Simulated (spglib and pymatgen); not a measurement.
Simulated powder pattern, Co Kα, λ = 1.79026 Å (kinematic, ideal powder, no thermal factors, no anomalous dispersion; the 14 strongest lines at most, above 1 %, up to 2θ = 90°):

| 2θ (°) | I/Imax (%) |
|---|---|
| 32.46 | 7.6 |
| 39.26 | 100 |
| 40.84 | 64 |
| 42.32 | 59 |
| 46.61 | 30 |
| 50.57 | 22 |
| 56.79 | 9.7 |
| 59.04 | 17 |
| 64.76 | 16 |
| 70.18 | 6.6 |
| 71.22 | 9.9 |
| 74.28 | 23 |
| 77.43 | 28 |
| 78.39 | 13 |

### Question
Which structure gives this pattern?
A) Dy3(In2Co)2, P-6 (No. 174), a = b = 7.8372 Å, c = 3.6331 Å, α = β = 90.00°, γ = 120.00°
B) Dy3InC, Pm-3m (No. 221), a = b = c = 4.9032 Å, α = β = γ = 90.00°
C) Dy2InNi2, Cmmm (No. 65), a = 3.8434 Å, b = 14.1449 Å, c = 3.6888 Å, α = β = γ = 90.00°
D) DyIn5Co, P4/mmm (No. 123), a = b = 4.5445 Å, c = 7.4400 Å, α = β = γ = 90.00°

### Answer
A, Dy3(In2Co)2, P-6 (No. 174), a = b = 7.8372 Å, c = 3.6331 Å, α = β = 90.00°, γ = 120.00°

Other candidates: Dy3InC, DFT-relaxed, Materials Project mp-19881; Dy2InNi2, DFT-relaxed, Materials Project mp-1068319; DyIn5Co, DFT-relaxed, Materials Project mp-1078142.

Structure: Materials Project mp-1207275, relaxed with DFT. (spglib and pymatgen; tolerance 0.01 Å.)
